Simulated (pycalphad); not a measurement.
Source of the numbers: pycalphad with the COST 507 light-alloy database (1999); pressure 1 atm. The data set is of 1999 and partly superseded. Amounts are mole fractions of atoms. Diffusion is slow at the low end, where real alloys seldom reach equilibrium.

### Question
Give the equilibrium state of Al-89.4Ta (wt.%) at 1000 K.

### Answer
SIGMA, fraction 0.820, with 90.7 Ta wt.%; AL3TA2_L, fraction 0.180, with 81.7 Ta wt.%.

### Question
Give the equilibrium state of Al-89.4Ta (wt.%) at 1750 K.

### Answer
SIGMA, fraction 0.894, with 90.1 Ta wt.%; AL3TA2_H, fraction 0.106, with 81.7 Ta wt.%.

Database names, with the compositions (at.%) that they take in these runs: SIGMA: Ta 57-69 Al 31-43; AL3TA2_H: Al 60 Ta 40; AL3TA2_L: Al 60 Ta 40.
